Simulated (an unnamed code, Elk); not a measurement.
# Optical response of TePt2Se (model structure)

Aim: the dielectric function of TePt2Se (model structure), and the optical constants that follow from it. The cell was made here by substitution or stacking, whether or not such a phase is known. It was built so: 1 of the 2 Te atoms of the cell replaced by Se in the R-3m structure of TePt. The cell is first relaxed with the unnamed code.

Method: DFT, LDA, all-electron APW+lo, Dirac cores, scalar-relativistic bands, independent-particle optical response without local fields, in Elk 11.2.3 (patched build).

**1. The starting structure**

The structure is trigonal, space group R3m (No. 160). Conventional cell: a = 3.846 Å, b = 3.846 Å, c = 19.392 Å, α = 90.00°, β = 90.00°, γ = 120.00°. Pt has 3 Se at 2.52 Å and 3 Pt at 2.64 Å nearest. Pt has 3 Te at 2.52 Å and 3 Pt at 2.64 Å nearest. Nearest to Te lie 3 Pt at 2.52 Å. Nearest to Se lie 3 Pt at 2.52 Å. 1 of the 2 Te atoms of the cell replaced by Se in the R-3m structure of TePt. Farther neighbours and most contacts between anions are not listed.

Coordinates:

```cif
data_structure
_symmetry_space_group_name_H-M 'P 1'
_symmetry_Int_Tables_number 1
_cell_length_a 6.8349
_cell_length_b 6.8349
_cell_length_c 6.8349
_cell_angle_alpha 32.682
_cell_angle_beta 32.682
_cell_angle_gamma 32.682
_cell_volume 82.80
loop_
_atom_site_label
_atom_site_type_symbol
_atom_site_fract_x
_atom_site_fract_y
_atom_site_fract_z
_atom_site_occupancy
Pt1 Pt 0.12967 0.12967 0.12967 1
Pt2 Pt 0.87033 0.87033 0.87033 1
Te3 Te 0.59800 0.59800 0.59800 1
Se4 Se 0.40200 0.40200 0.40200 1
```

**2. Relaxation**

The structure was built or cut out here, so it is relaxed before any spectrum is computed.

This step: DFT, LDA, plane-wave PAW, default files, scalar-relativistic, relaxation (unnamed code).

The input, input.yaml:

```yaml
crystal:
  lattice:
    - [1.92298698, 1.11023705, 6.46411972]
    - [-1.92298698, 1.11023705, 6.46411972]
    - [0.0, -2.2204741, 6.46411972]
  atoms:
    - { symbol: Pt, position: [0.12966667, 0.12966667, 0.12966667] }
    - { symbol: Pt, position: [0.87033333, 0.87033333, 0.87033333] }
    - { symbol: Te, position: [0.598, 0.598, 0.598] }
    - { symbol: Se, position: [0.402, 0.402, 0.402] }
kpoints:
  mp_grid: { grid: [7, 7, 7] }
scf:
  occupations: { method: fermi_dirac, width: 0.05 }
hamiltonian:
  xc: lda
output:
  forces: true
  stress: true
relax:
  f_tol: 0.02
  max_steps: 50
  cell: {}
```

Run with:

```console
dft run input.yaml --threads 2 --pin off --max-ram 5120MiB --backend cpu --events-out ev --progress --plain --runs-dir out
```

Numbers of over 12 decimals in the logs are rounded to 6 here.

What it wrote:

```text
basis.fft_grid_basis auto: the FFT boxes are laid along the combinations [[1, 0, -1], [0, 1, -1], [0, 0, 1]] of the cell's own vectors, 3.846, 3.846 and 6.835 Å long. The dense box has 27×27×48 points. Along the cell's own vectors, as sized, it would have 48×48×48, 3.16 times as many. Of the 6 symmetry operations that the crystal satisfies within crystal.symmetry.tolerance (time reversal apart; of a slab, those that  [...]
Engine: dft, aarch64-unknown-linux-gnu
Pseudopotentials: kind: paw
Pseudopotential: Pt, paw, valence charge 18, recommended cutoff 420 eV (normal), Pt.paw
Pseudopotential: Te, paw, valence charge 16, recommended cutoff 420 eV (normal), Te.paw
Pseudopotential: Se, paw, valence charge 16, recommended cutoff 420 eV (normal), Se.paw
Functional definition: SPW92
  exchange = slater_x
  correlation = pw_c
Crystal: 4 atoms, lattice volume = 82.804 Å³
Basis set: ecut = 420 eV, 1629 PW (Γ), FFT grids on a1−a3, a2−a3, a3
Bands: 41, of which v1, the nominal top of the filled ones, is band 34 counted from 1 (33 counted from 0)
Symmetry: 6 space group operations
Space group: R3m (ITA 160), of the structure as read, at distance tolerance 4.4e-5 Å
k-points: 44 of 343 (time reversal used)
Non-local potential: Pt, projectors of the file, l = 0: 3, l = 1: 2, l = 2: 2, l = 3: 1
Non-local potential: Te, projectors of the file, l = 0: 2, l = 1: 2, l = 2: 2, l = 3: 2
Non-local potential: Se, projectors of the file, l = 0: 2, l = 1: 2, l = 2: 3, l = 3: 1
PAW form: soft (Blöchl's): semilocal exchange-correlation on the pseudo side does not see the compensation charge
PAW frozen core: Pt, regenerated for the run's functional, and the local potential with it (the file was generated under x = pbe(κ = 0.804, μ = 0.219515), c = pbe(β = 0.066725))
PAW frozen core: Te, regenerated for the run's functional, and the local potential with it (the file was generated under x = pbe(κ = 0.804, μ = 0.219515), c = pbe(β = 0.066725))
PAW frozen core: Se, regenerated for the run's functional, and the local potential with it (the file was generated under x = pbe(κ = 0.804, μ = 0.219515), c = pbe(β = 0.066725))
PAW one-centre angular grid: Pt, 590 points (default); XC on 64 Gauss nodes
PAW one-centre angular grid: Te, 590 points (default); XC on 64 Gauss nodes
PAW one-centre angular grid: Se, 590 points (default); XC on 64 Gauss nodes
Initial density: superposition of atomic densities (neutral atoms: chi_scale 0, normalization atom), corrected by the library's trained network
Initial wavefunctions: pseudopotential atomic-orbital guess
Functional: x = slater, c = lda
SCF iter   1: F=—  HF=-36701.579556 eV  |F-HF|=—  |Δ(HF+E_count)|=         —  Δρ=8.10e-3  dr2=3.55e-2  ethr=1.77e-3  ⟨swp⟩=6.2  Hψ=7065  notcnv=0
preconditioner: auto → LDOS  [metal: Δε(μ)=0.098 eV  Ē_g=9.294 eV  σ=0.050 eV  W_gap=0.45  n_scr=28 (ndim 8)  ℏωp=23.1 eV  f_vac=0.029  D(μ)=1.74/eV (n_scr^D=10)  β→1.0]
SCF iter   2: F=—  HF=-36701.573824 eV  |F-HF|=—  |Δ(HF+E_count)|=   5.73e-3  Δρ=3.15e-3  dr2=1.07e-2  ethr=5.21e-5  ⟨swp⟩=2.0  Hψ=3534  notcnv=0  defer=75
SCF iter   3: F=—  HF=-36701.570391 eV  |F-HF|=—  |Δ(HF+E_count)|=   3.43e-3  Δρ=9.83e-4  dr2=1.35e-3  ethr=1.57e-5  ⟨swp⟩=2.0  Hψ=3103  notcnv=0  defer=75
SCF iter   4: F=—  HF=-36701.569987 eV  |F-HF|=—  |Δ(HF+E_count)|=   4.03e-4  Δρ=2.25e-4  dr2=5.38e-5  ethr=1.99e-6  ⟨swp⟩=2.0  Hψ=2644  notcnv=0  defer=75
SCF iter   5: F=—  HF=-36701.569974 eV  |F-HF|=—  |Δ(HF+E_count)|=   1.35e-5  Δρ=5.67e-5  dr2=3.12e-6  ethr=7.91e-8  ⟨swp⟩=2.2  Hψ=2905  notcnv=0  defer=75
SCF iter   6: F=—  HF=-36701.569973 eV  |F-HF|=—  |Δ(HF+E_count)|=   8.27e-7  Δρ=1.61e-5  dr2=1.37e-7  ethr=4.58e-9  ⟨swp⟩=2.0  Hψ=2373  notcnv=0  defer=75
SCF iter   7: F=-36701.569973 eV  HF=-36701.569973 eV  |F-HF|=1.88e-9  |Δ(HF+E_count)|=   2.57e-8  Δρ=3.59e-6  dr2=5.09e-9  ethr=1.47e-10  ⟨swp⟩=4.6  Hψ=5704  notcnv=0
SCF 1 converged in 7 iterations: F = -36701.569973 eV  dr2 = 5.09e-9
  greatest PAW one-centre occupation: 1.000 electrons in one spin orbital (limit 2), on the Se atom at site 3 (counted from 0), in its partial waves of l = 2
relax step   1: F+E_penalty+E_count = -36701.56997311 eV  Δ(F+E_penalty+E_count) = +0.000e0 eV  max|allowed force component| = 1.172e0 eV/Å  Δτ_max = 0.0000 Å  P = +0.717 GPa  Ω = 82.804 Å³  (7 SCF iters, dr2 threshold 1.00e-7 eV, accepted)
Crystal: 4 atoms, lattice volume = 81.161 Å³
Basis set: ecut = 420 eV, 1587 PW (Γ), FFT grids on a1−a3, a2−a3, a3
Initial density: handed on by an earlier stage of this run
Initial wavefunctions: those handed on with the density
iter 1 solved again at ethr=1.25e-4 eV; its pass at ethr=3.10e-3 eV (dr2=8.50e-2 eV) is discarded
SCF iter   1: F=—  HF=-36701.675518 eV  |F-HF|=—  |Δ(HF+E_count)|=         —  Δρ=1.78e-2  dr2=8.52e-2  ethr=1.25e-4  ⟨swp⟩=1.5  Hψ=9282  notcnv=0
preconditioner: auto → Kerker (q_TF=auto, 2.649 Å⁻¹)  [metal: Δε(μ)=0.089 eV  Ē_g=9.167 eV  σ=0.050 eV  W_gap=0.36  n_scr=28 (ndim 8)  ℏωp=23.3 eV  f_vac=0.007  D(μ)=1.69/eV (n_scr^D=8)]
SCF iter   2: F=—  HF=-36701.663103 eV  |F-HF|=—  |Δ(HF+E_count)|=   1.24e-2  Δρ=9.64e-3  dr2=2.82e-2  ethr=1.25e-4  ⟨swp⟩=1.9  Hψ=1907  notcnv=0
SCF iter   3: F=—  HF=-36701.657910 eV  |F-HF|=—  |Δ(HF+E_count)|=   5.19e-3  Δρ=7.19e-4  dr2=9.80e-4  ethr=4.15e-5  ⟨swp⟩=2.0  Hψ=2632  notcnv=0
SCF iter   4: F=—  HF=-36701.657790 eV  |F-HF|=—  |Δ(HF+E_count)|=   1.21e-4  Δρ=2.29e-4  dr2=1.98e-4  ethr=1.44e-6  ⟨swp⟩=1.5  Hψ=1838  notcnv=0
SCF iter   5: F=—  HF=-36701.657768 eV  |F-HF|=—  |Δ(HF+E_count)|=   2.20e-5  Δρ=8.81e-5  dr2=1.72e-5  ethr=2.92e-7  ⟨swp⟩=2.3  Hψ=2434  notcnv=0
SCF iter   6: F=—  HF=-36701.657765 eV  |F-HF|=—  |Δ(HF+E_count)|=   3.09e-6  Δρ=3.02e-5  dr2=2.06e-6  ethr=2.53e-8  ⟨swp⟩=2.1  Hψ=2191  notcnv=0
SCF iter   7: F=-36701.657764 eV  HF=-36701.657764 eV  |F-HF|=1.26e-7  |Δ(HF+E_count)|=   3.69e-7  Δρ=1.05e-5  dr2=2.05e-7  ethr=5.88e-10  ⟨swp⟩=5.0  Hψ=6107  notcnv=0
SCF 2 converged in 7 iterations: F = -36701.657764 eV  dr2 = 2.05e-7
relax step   2: F+E_penalty+E_count = -36701.65776402 eV  Δ(F+E_penalty+E_count) = -8.779e-2 eV  max|allowed force component| = 7.992e-1 eV/Å  Δτ_max = 0.1945 Å  P = -3.190 GPa  Ω = 81.161 Å³  energy of the carried Pulay correction = +4.546e-4 eV  (7 SCF iters, dr2 threshold 4.00e-7 eV, accepted)
Crystal: 4 atoms, lattice volume = 81.942 Å³
Basis set: ecut = 420 eV, 1605 PW (Γ), FFT grids on a1−a3, a2−a3, a3
iter 1 solved again at ethr=3.75e-5 eV; its pass at ethr=3.10e-3 eV (dr2=2.55e-2 eV) is discarded
SCF iter   1: F=—  HF=-36701.705276 eV  |F-HF|=—  |Δ(HF+E_count)|=         —  Δρ=6.72e-3  dr2=2.51e-2  ethr=3.75e-5  ⟨swp⟩=1.7  Hψ=7665  notcnv=0
preconditioner: auto → LDOS  [metal: Δε(μ)=0.078 eV  Ē_g=9.281 eV  σ=0.050 eV  W_gap=0.35  n_scr=28 (ndim 8)  ℏωp=23.2 eV  f_vac=0.016  D(μ)=1.56/eV (n_scr^D=2)  β→1.0]
SCF iter   2: F=—  HF=-36701.704421 eV  |F-HF|=—  |Δ(HF+E_count)|=   8.55e-4  Δρ=3.16e-3  dr2=1.80e-2  ethr=3.70e-5  ⟨swp⟩=2.1  Hψ=3264  notcnv=0
SCF iter   3: F=—  HF=-36701.699435 eV  |F-HF|=—  |Δ(HF+E_count)|=   4.99e-3  Δρ=7.53e-4  dr2=5.39e-4  ethr=2.65e-5  ⟨swp⟩=2.0  Hψ=2810  notcnv=0
SCF iter   4: F=—  HF=-36701.699299 eV  |F-HF|=—  |Δ(HF+E_count)|=   1.36e-4  Δρ=2.23e-4  dr2=3.52e-5  ethr=7.93e-7  ⟨swp⟩=2.0  Hψ=3041  notcnv=0
SCF iter   5: F=—  HF=-36701.699294 eV  |F-HF|=—  |Δ(HF+E_count)|=   5.57e-6  Δρ=3.20e-5  dr2=5.36e-7  ethr=5.18e-8  ⟨swp⟩=2.5  Hψ=2652  notcnv=0
SCF iter   6: F=-36701.699294 eV  HF=-36701.699294 eV  |F-HF|=3.69e-8  |Δ(HF+E_count)|=   7.60e-9  Δρ=9.57e-6  dr2=6.56e-8  ethr=5.88e-10  ⟨swp⟩=4.8  Hψ=5727  notcnv=0
SCF 3 converged in 6 iterations: F = -36701.699294 eV  dr2 = 6.56e-8
relax step   3: F+E_penalty+E_count = -36701.69929373 eV  Δ(F+E_penalty+E_count) = -4.153e-2 eV  max|allowed force component| = 1.860e-1 eV/Å  Δτ_max = 0.0948 Å  P = -0.601 GPa  Ω = 81.942 Å³  energy of the carried Pulay correction = +2.375e-4 eV  (6 SCF iters, dr2 threshold 4.00e-7 eV, accepted)
[...]
relax step   4: F+E_penalty+E_count = -36701.70451879 eV  Δ(F+E_penalty+E_count) = -5.225e-3 eV  max|allowed force component| = 3.421e-2 eV/Å  Δτ_max = 0.0340 Å  P = +0.113 GPa  Ω = 80.846 Å³  energy of the carried Pulay correction = +5.428e-4 eV  (5 SCF iters, dr2 threshold 4.00e-7 eV, accepted)
[...]
relax step   5: F+E_penalty+E_count = -36701.70560778 eV  Δ(F+E_penalty+E_count) = -1.089e-3 eV  max|allowed force component| = 3.535e-2 eV/Å  Δτ_max = 0.0020 Å  P = -0.086 GPa  Ω = 81.058 Å³  energy of the carried Pulay correction = +4.835e-4 eV  (4 SCF iters, dr2 threshold 4.00e-7 eV, accepted)
[...]
relax step   6: F+E_penalty+E_count = -36701.70595710 eV  Δ(F+E_penalty+E_count) = -3.493e-4 eV  max|allowed force component| = 4.055e-3 eV/Å  Δτ_max = 0.0026 Å  P = +0.011 GPa  Ω = 81.098 Å³  energy of the carried Pulay correction = +4.723e-4 eV  (4 SCF iters, dr2 threshold 1.02e-7 eV, accepted)
Initial wavefunctions: pseudopotential atomic-orbital guess (no wavefunctions were taken with the density)
iter 1 solved again at ethr=1.90e-7 eV; its pass at ethr=3.10e-3 eV (dr2=1.29e-4 eV) is discarded
SCF iter   1: F=—  HF=-36701.705493 eV  |F-HF|=—  |Δ(HF+E_count)|=         —  Δρ=3.27e-5  dr2=1.71e-7  ethr=1.90e-7  ⟨swp⟩=3.9  Hψ=11559  notcnv=0
preconditioner: auto → LDOS  [metal: Δε(μ)=0.072 eV  Ē_g=9.315 eV  σ=0.050 eV  W_gap=0.32  n_scr=28 (ndim 8)  ℏωp=23.3 eV  f_vac=0.013  D(μ)=1.41/eV (n_scr^D=2)  β→1.0]
SCF iter   2: F=—  HF=-36701.705492 eV  |F-HF|=—  |Δ(HF+E_count)|=   6.58e-7  Δρ=8.77e-6  dr2=5.71e-8  ethr=2.52e-10  ⟨swp⟩=2.9  Hψ=3474  notcnv=0
SCF iter   3: F=—  HF=-36701.705492 eV  |F-HF|=—  |Δ(HF+E_count)|=   5.00e-8  Δρ=1.93e-6  dr2=3.37e-9  ethr=8.39e-11  ⟨swp⟩=2.1  Hψ=2983  notcnv=0
SCF iter   4: F=—  HF=-36701.705492 eV  |F-HF|=—  |Δ(HF+E_count)|=   1.83e-9  Δρ=3.69e-7  dr2=7.39e-11  ethr=4.96e-12  ⟨swp⟩=2.0  Hψ=2938  notcnv=0
SCF iter   5: F=-36701.705492 eV  HF=-36701.705492 eV  |F-HF|=0.00e0  |Δ(HF+E_count)|=  5.09e-11  Δρ=9.75e-8  dr2=7.79e-12  ethr=1.00e-12  ⟨swp⟩=5.0  Hψ=6122  notcnv=0
SCF 7 converged in 5 iterations: F = -36701.705492 eV  dr2 = 7.79e-12
relax step   7: F+E_penalty+E_count = -36701.70549230 eV  Δ(F+E_penalty+E_count) = +4.648e-4 eV  max|allowed force component| = 4.042e-3 eV/Å  Δτ_max = 0.0000 Å  P = +0.013 GPa  Ω = 81.098 Å³  stress off target by 1.49e-2 GPa  SCF on the basis re-selected at this cell (its energy is not comparable with the rows above)  (5 SCF iters)
basis re-selected at this cell: Δ(F+E_penalty+E_count) = +4.648e-4 eV, ΔP = +0.001 GPa vs the last step (what re-selecting the basis moved, of the pressure what is left beyond the Pulay correction that the steps carried, after the strain that the cell walked since its last selection, with what the two solves' SCF thresholds leave and, on support functions, any second-order correction that the steps lacked; it is no m [...]
SCF converged after 5 iterations
Free energy (F): -36701.705492 eV
Harris-Foulkes:  -36701.705492 eV  (|F-HF|=0.00e0)
Internal energy: -36701.692747 eV  (E = F + TS)
E sigma→0 (E₀):  -36701.699120 eV
Entropy (-TS):   -0.012745 eV (-3.186 meV/atom)
Fermi energy:    14.842695 eV
--- Per-component energies (eV) ---
  E_band       = -1023.468639
  E_kinetic    = 1582.609227
  E_local      = -7695.637258  (includes V_loc(G=0)·N_el)
  E_nonlocal   = -478.534004
  E_hartree    = 3571.813075
  E_xc         = -750.490516
  E_vxc        = -811.829572  (∫ρ·V_xc dr)
  E_paw        = -24694.894167  (= ΣΔE_a)
  E_vpaw       = -763.702573  (= ΣTr[D̂ρ^β])
  E_aug_tail   = -0.000479  (compensation charges beyond the density's cutoff)
  E_ewald      = -8240.382388
  E_core_change = 3.823762  (= ΣΔE_core)
  E_smearing   = -0.012745  (= −TS)
  E_closure    = 0.000000  (closes the sum)
  Σ components = -36701.705492   (vs F -36701.705492, Δ=0.00e0)
--- Forces (eV/Å), atoms counted from 1 ---
  atom   1  Pt     0.00000000     0.00000000     0.00298353
  atom   2  Pt    -0.00000000    -0.00000000    -0.00404225
  atom   3  Te     0.00000000     0.00000000     0.00062219
  atom   4  Se    -0.00000000     0.00000000     0.00043688
  max |Σ_I F_I| component: 3.57e-7 eV/Å
--- Stress (GPa, compression-positive) ---
        0.011593      -0.000000      -0.000000
       -0.000000       0.011593       0.000000
       -0.000000       0.000000       0.014937
  P = ⅓ Tr σ = 0.0127 GPa (0.127 kbar)
--- Relaxed structure (6 steps of the walk, 6 accepted, 1 SCFs on fresh bases) ---
  F+E_penalty+E_count = -36701.70549230 eV   max|allowed force component| = 4.042e-3 eV/Å   (the final SCF, on the basis selected at the relaxed cell)
  cell:  # Å, volume = 81.0978 Å³
    - [1.906184, 1.100536, 6.443011]
    - [-1.906184, 1.100536, 6.443011]
    - [0, -2.201071, 6.443011]
  atoms:
    - { symbol: Pt, position: [0.124256, 0.124256, 0.124256] }
    - { symbol: Pt, position: [0.869233, 0.869233, 0.869233] }
    - { symbol: Te, position: [0.604070, 0.604070, 0.604070] }
    - { symbol: Se, position: [0.402442, 0.402442, 0.402442] }
```

Wall time 37 s (2 threads of Arm Neoverse V2, shared host); peak memory 0.42 GiB.

Step by step:

```
step  energy less that of the first step (eV)  largest force component (eV/Å)  pressure (GPa)  volume (Å³)
   1                                   0.0000                          1.1719            0.72        82.80
   2                                  -0.0878                          0.7992           -3.19        81.16
   3                                  -0.1293                          0.1860           -0.60        81.94
   4                                  -0.1345                          0.0342            0.11        80.85
   5                                  -0.1356                          0.0353           -0.09        81.06
   6                                  -0.1360                          0.0041            0.01        81.10
  7*                                  -0.1355                          0.0040            0.01        81.10
```

Relaxation steps marked * repeat the geometry before them on a plane-wave basis chosen anew for their cell, so energy and pressure can jump there.

The run keeps the 6 symmetry operations that it works with, so distortions that break them were not tested.

```
conventional cell, symmetrised  before   after  change
                         a (Å)   3.846   3.812  -0.9 %
                         b (Å)   3.846   3.812  -0.9 %
                         c (Å)  19.392  19.329  -0.3 %
              volume (Å³/atom)   20.70   20.27  -2.1 %
```

The atoms that moved most (Å, as changes of fractional coordinates times the final cell):

```
atom     dx     dy      dz  length
 Te3  0.000  0.000   0.117   0.117
 Pt1  0.000  0.000  -0.105   0.105
 Pt2  0.000  0.000  -0.021   0.021
 Se4  0.000  0.000   0.009   0.009
```

The relaxed structure:

```xyz
4
Lattice="1.9062 1.1005 6.4430 -1.9062 1.1005 6.4430 0.0000 -2.2011 6.4430" Properties=species:S:1:pos:R:3 pbc="T T T"
Pt    0.0000    0.0000    2.4017
Pt    0.0000    0.0000   16.8014
Te    0.0000    0.0000   11.6761
Se    0.0000    0.0000    7.7788
```

The relaxation ends with a largest force component of 0.0040 eV/Å and a pressure of 0.01 GPa.

(Continued in part 2 of 3.)

[Machine, clock and banner lines and Python warnings are left out of the logs.]

[Logs are printed without paths, hosts, clocks, repeated set-up lines and the standing remarks that a program may print on its own settings, such as how far it seeks lower states.]

[Hosts, paths, dates, database ids (printed as entryN), source tags and the programs' standing remarks are cut or masked in the printed files.]
